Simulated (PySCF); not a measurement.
AlF, triplet, geometry from GFN2-xTB (such geometries of metal compounds can be far from the true shape) (the spin is typed, not shown lowest); MN12L/pcseg-1 (PySCF).

Input for PySCF:
```python
from pyscf import gto, scf, dft

mol = gto.Mole()
mol.atom = '''
    Al   -0.00000000   -0.00000000   -0.68863415
    F     0.00000000    0.00000000    0.99469377
'''
mol.basis = 'pcseg-1'
mol.spin = 2
mol.verbose = 5
mol.build()

mf = dft.UKS(mol)
mf.xc = 'mn12l'
mf.kernel()
```

Task: Write the output that PySCF gives for this input, abridged.

Result: 
```
PySCF version 2.14.0

[INPUT] verbose = 5
[INPUT] max_memory = 4000
[INPUT] num. atoms = 2
[INPUT] num. electrons = 22
[INPUT] charge = 0
[INPUT] spin (= nelec alpha-beta = 2S) = 2
[INPUT] symmetry False subgroup None
[INPUT] Mole.unit = angstrom
[INPUT] Symbol           X                Y                Z      unit          X                Y                Z       unit  Magmom
[...]
[INPUT] ---------------- BASIS SET ----------------
[INPUT] l, kappa, [nprim/nctr], expnt,             c_1 c_2 ...
[INPUT] Al
[...]
                                4724.79           0.00596117    0    0    0
                                1075.41           0.030456    0    0    0
                                304.198           0.11642    0    0    0
                                98.5259           0.320188    0    0    0
                                35.0079            0.5    0    0    0
                                12.9514           0.287575    0    0    0
                                29.7115              0 -0.0804805    0    0
                                3.02938              0 0.521165    0    0
                                1.07954              0  0.5    0    0
                                0.15589              0    0    1    0
                                0.0558575            0    0    0    1
[...]
                                58.2857           0.0379957    0    0
                                18.2788           0.154524    0    0
                                6.57003           0.37203    0    0
                                2.43373            0.5    0    0
                                0.876458          0.291025    0    0
                                0.394856             0 0.166656    0
                                0.143539             0  0.5    0
                                0.0462621            0    0    1
[...]
[INPUT] F
[...]
                                441.125           0.0433238    0    0
                                100.232           0.193739    0    0
                                27.8655            0.5    0    0
                                8.4447            0.48642    0    0
                                13.6123              0 -0.0719785    0
                                1.26122              0  0.5    0
                                0.3708               0    0    1
[...]
                                4.78552           0.24783    0
                                1.28378            0.5    0
                                0.311558             0    1
[...]
nuclear repulsion = 36.7805541285384
number of shells = 6
number of NR pGTOs = 69
number of NR cGTOs = 32
basis = pcseg-1
ecp = {}

******** <class 'pyscf.dft.uks.UKS'> ********
method = UKS
initial guess = minao
damping factor = 0
level_shift factor = 0
DIIS = <class 'pyscf.scf.diis.CDIIS'>
diis_start_cycle = 1
diis_space = 8
diis_damp = 0
SCF conv_tol = 1e-09
SCF conv_tol_grad = None
SCF max_cycles = 50
direct_scf = True
direct_scf_tol = 1e-13
number electrons alpha = 12  beta = 10
XC library pyscf.dft.libxc version 7.1.2
    S. Lehtola, C. Steigemann, M. J. T. Oliveira, and M. A. L. Marques,  SoftwareX 7, 1–5 (2018)
XC functionals = mn12l
    R. Peverati and D. G. Truhlar,  Phys. Chem. Chem. Phys. 14, 13171 (2012)
    R. Peverati and D. G. Truhlar,  Phys. Chem. Chem. Phys. 14, 13171 (2012)
radial grids:
    Treutler-Ahlrichs [JCP 102, 346 (1995); DOI:10.1063/1.469408] (M4) radial grids

becke partition: Becke, JCP 88, 2547 (1988); DOI:10.1063/1.454033
pruning grids: <function nwchem_prune>
grids dens level: 3
symmetrized grids: False
atomic radii adjust function: <function treutler_atomic_radii_adjust>
small_rho_cutoff = 0
Set gradient conv threshold to 3.16228e-05
atom Al rad-grids = 80, ang-grids = [ 50  50  50  50  50  50  50  50  50  50  50  50  50  50  50  50  50  50
  50  50  50  50  50  86  86  86  86  86  86  86  86  86  86  86  86  86
 350 350 350 350 350 350 350 350 350 434 434 434 434 434 434 434 434 434
 434 434 434 434 434 434 434 434 434 350 350 350 350 350 350 350 350 350
 350 350 350 350 350 350 350 350]
atom F rad-grids = 75, ang-grids = [ 50  50  50  50  50  50  50  50  50  50  50  50  50  50  50  50  50  50
  50  50  50  50  86  86  86  86  86  86  86  86  86 266 266 266 266 266
 266 302 302 302 302 302 302 302 302 302 302 302 302 302 302 302 302 302
 302 302 266 266 266 266 266 266 266 266 266 266 266 266 266 266 266 266
 266 266 266]
tot_boxes 972, boxes in each direction [ 7  7 10]
Padding 6 grids
tot grids = 33448
nelec by numeric integration = [10.99365954 10.99365954]
E1 = -549.4040454907603  E2 = 170.47014669853138  Ecoul = 199.38531153562613  Exc = -28.915164837094736
init E= -342.15334466369
cond(S) = 60.33193046185938

  alpha mo_energy =
[-5.69095347e+01 -2.53912952e+01 -4.04366117e+00 -2.55638455e+00
 -2.55258869e+00 -2.55258869e+00 -1.30067161e+00 -5.53334290e-01
 -5.11678365e-01 -5.11678365e-01 -2.08067251e-01 -6.34381197e-02
 -6.34381197e-02 -9.37152422e-03  1.45466788e-01  1.51854761e-01
  1.51854761e-01  2.18009664e-01  5.90797833e-01  5.90808352e-01
  5.91581419e-01  5.91581419e-01  8.25436447e-01  1.05864784e+00
  1.05864784e+00  1.10243071e+00  1.95618970e+00  2.47839090e+00
  2.47854833e+00  2.57222629e+00  2.57222629e+00  2.95085316e+00]
  beta  mo_energy =
[-5.69095347e+01 -2.53912952e+01 -4.04366117e+00 -2.55638455e+00
 -2.55258869e+00 -2.55258869e+00 -1.30067161e+00 -5.53334290e-01
 -5.11678365e-01 -5.11678365e-01 -2.08067251e-01 -6.34381197e-02
 -6.34381197e-02 -9.37152422e-03  1.45466788e-01  1.51854761e-01
  1.51854761e-01  2.18009664e-01  5.90797833e-01  5.90808352e-01
  5.91581419e-01  5.91581419e-01  8.25436447e-01  1.05864784e+00
  1.05864784e+00  1.10243071e+00  1.95618970e+00  2.47839090e+00
  2.47854833e+00  2.57222629e+00  2.57222629e+00  2.95085316e+00]
multiplicity <S^2> = 2  2S+1 = 3
nelec by numeric integration = [12.00000177 10.00000174]
[...]
  1.16699443e+00  1.22076782e+00  2.07857831e+00  2.62035427e+00
  2.62057530e+00  2.70282592e+00  2.70531490e+00  3.05906093e+00]
multiplicity <S^2> = 2.0006516  2S+1 = 3.0004344
nelec by numeric integration = [12.00000158 10.00000153]
E1 = -549.4126089295123  E2 = 170.53699608814577  Ecoul = 199.55959901882636  Exc = -29.02260293068058
cycle= 46 E= -342.095058712828  delta_E= 0.000179  |g|= 0.0247  |ddm|= 0.979

  alpha mo_energy =
[-5.70706597e+01 -2.52077967e+01 -4.16478625e+00 -2.67929305e+00
 -2.67731959e+00 -2.67564243e+00 -1.16364667e+00 -4.34111767e-01
 -3.78604855e-01 -3.77845413e-01 -2.72426858e-01 -1.10990244e-01
 -1.05420720e-01 -2.39398404e-02  7.35928801e-02  9.20781492e-02
  9.44779606e-02  1.73473951e-01  4.27634094e-01  4.55771301e-01
  4.98345067e-01  5.17856604e-01  7.76707112e-01  1.15721351e+00
  1.15828614e+00  1.21527835e+00  2.06702972e+00  2.61674015e+00
  2.61688585e+00  2.69490137e+00  2.69504527e+00  3.04398369e+00]
  beta  mo_energy =
[-5.70613467e+01 -2.52019337e+01 -4.15647068e+00 -2.67250683e+00
 -2.66977558e+00 -2.66887756e+00 -1.15514195e+00 -4.21656940e-01
 -3.74289992e-01 -3.71839659e-01 -2.02561495e-01 -6.17716439e-02
 -4.58684324e-02 -1.44844912e-03  1.06969745e-01  1.29657799e-01
  1.34919646e-01  2.10208127e-01  5.30640747e-01  5.49712761e-01
  5.71422853e-01  5.85674447e-01  8.19044547e-01  1.16331341e+00
  1.16710199e+00  1.22069937e+00  2.07846399e+00  2.62022481e+00
  2.62048352e+00  2.70256964e+00  2.70534373e+00  3.05894631e+00]
multiplicity <S^2> = 2.0006706  2S+1 = 3.000447
nelec by numeric integration = [12.00000158 10.00000153]
E1 = -549.4167537237864  E2 = 170.54119110864465  Ecoul = 199.56411609891472  Exc = -29.022924990270077
cycle= 47 E= -342.095008486603  delta_E= 5.02e-05  |g|= 0.0254  |ddm|= 0.289

  alpha mo_energy =
[-5.70707281e+01 -2.52077820e+01 -4.16482440e+00 -2.67899200e+00
 -2.67770372e+00 -2.67568175e+00 -1.16362612e+00 -4.34095218e-01
 -3.78455381e-01 -3.77961750e-01 -2.72428526e-01 -1.10007180e-01
 -1.06381267e-01 -2.38838768e-02  7.37092207e-02  9.25018632e-02
  9.40482093e-02  1.73757011e-01  4.13302987e-01  4.69763435e-01
  5.01718241e-01  5.14447874e-01  7.76550456e-01  1.15740836e+00
  1.15810322e+00  1.21529593e+00  2.06704938e+00  2.61670318e+00
  2.61695130e+00  2.69494199e+00  2.69503678e+00  3.04399792e+00]
  beta  mo_energy =
[-5.70614141e+01 -2.52019394e+01 -4.15650805e+00 -2.67191836e+00
 -2.66981397e+00 -2.66954928e+00 -1.15514298e+00 -4.21653313e-01
 -3.73855894e-01 -3.72260824e-01 -2.02506207e-01 -5.89645422e-02
 -4.85931274e-02 -1.42829872e-03  1.11815392e-01  1.29684958e-01
  1.30022752e-01  2.10292107e-01  5.21559045e-01  5.58655594e-01
  5.73898204e-01  5.83196738e-01  8.18978373e-01  1.16397135e+00
  1.16643962e+00  1.22070107e+00  2.07846997e+00  2.62023010e+00
  2.62049612e+00  2.70305768e+00  2.70486421e+00  3.05894956e+00]
multiplicity <S^2> = 2.0006153  2S+1 = 3.0004101
nelec by numeric integration = [12.00000158 10.00000153]
E1 = -549.4086686136479  E2 = 170.53294997243114  Ecoul = 199.55534087644554  Exc = -29.02239090401441
cycle= 48 E= -342.095164512678  delta_E= -0.000156  |g|= 0.0231  |ddm|= 0.178

  alpha mo_energy =
[-5.70704949e+01 -2.52076647e+01 -4.16464666e+00 -2.67917175e+00
 -2.67715768e+00 -2.67550315e+00 -1.16352966e+00 -4.34039197e-01
 -3.78539823e-01 -3.77740554e-01 -2.72369802e-01 -1.10998077e-01
 -1.05292807e-01 -2.39007989e-02  7.36004672e-02  9.20843688e-02
  9.45513098e-02  1.73447807e-01  3.86544834e-01  4.97274928e-01
  4.98202508e-01  5.18112693e-01  7.76808675e-01  1.15725860e+00
  1.15836985e+00  1.21527981e+00  2.06712526e+00  2.61665001e+00
  2.61711202e+00  2.69497707e+00  2.69512355e+00  3.04407440e+00]
  beta  mo_energy =
[-5.70611764e+01 -2.52018350e+01 -4.15632691e+00 -2.67239717e+00
 -2.66963207e+00 -2.66869468e+00 -1.15505054e+00 -4.21596353e-01
 -3.74258999e-01 -3.71716982e-01 -2.02518994e-01 -6.18631634e-02
 -4.56672945e-02 -1.44042684e-03  1.06666791e-01  1.29646338e-01
  1.35269408e-01  2.10281891e-01  5.03504007e-01  5.71391766e-01
  5.77098060e-01  5.85934778e-01  8.19184859e-01  1.16330714e+00
  1.16718932e+00  1.22067959e+00  2.07854442e+00  2.62027371e+00
  2.62057432e+00  2.70259628e+00  2.70544687e+00  3.05902089e+00]
multiplicity <S^2> = 2.0006708  2S+1 = 3.0004472
nelec by numeric integration = [12.00000158 10.00000153]
E1 = -549.4156945035828  E2 = 170.54013890675952  Ecoul = 199.56302761677233  Exc = -29.02288871001282
cycle= 49 E= -342.095001468285  delta_E= 0.000163  |g|= 0.0255  |ddm|= 1.11

  alpha mo_energy =
[-5.70705032e+01 -2.52077388e+01 -4.16462972e+00 -2.67890495e+00
 -2.67739584e+00 -2.67549162e+00 -1.16357611e+00 -4.34074673e-01
 -3.78480087e-01 -3.77877718e-01 -2.72352209e-01 -1.10264025e-01
 -1.05966089e-01 -2.38461434e-02  7.37045746e-02  9.24096951e-02
  9.42556503e-02  1.73677123e-01  3.75625547e-01  5.00701422e-01
  5.08075965e-01  5.15674135e-01  7.76712013e-01  1.15735180e+00
  1.15818661e+00  1.21522924e+00  2.06709198e+00  2.61658277e+00
  2.61710273e+00  2.69495291e+00  2.69506177e+00  3.04403434e+00]
  beta  mo_energy =
[-5.70611853e+01 -2.52018875e+01 -4.15631043e+00 -2.67192120e+00
 -2.66962072e+00 -2.66914204e+00 -1.15507320e+00 -4.21611898e-01
 -3.73966212e-01 -3.72057431e-01 -2.02479871e-01 -5.98448211e-02
 -4.76504146e-02 -1.43703966e-03  1.10152438e-01  1.29642797e-01
  1.31739310e-01  2.10363784e-01  4.96160388e-01  5.73212401e-01
  5.84132987e-01  5.84461660e-01  8.19143670e-01  1.16376754e+00
  1.16668635e+00  1.22064888e+00  2.07852409e+00  2.62022718e+00
  2.62055983e+00  2.70292198e+00  2.70506665e+00  3.05899972e+00]
multiplicity <S^2> = 2.0006289  2S+1 = 3.0004193
nelec by numeric integration = [12.00000158 10.00000153]
E1 = -549.4102251545198  E2 = 170.5345535609706  Ecoul = 199.55716813526274  Exc = -29.02261457429214
cycle= 50 E= -342.095117465011  delta_E= -0.000116  |g|= 0.0238  |ddm|= 0.0587
SCF not converged.
SCF energy = -342.095117465011 after 50 cycles  <S^2> = 2.0006289  2S+1 = 3.0004193
```

The run did not converge; its last values are not results.
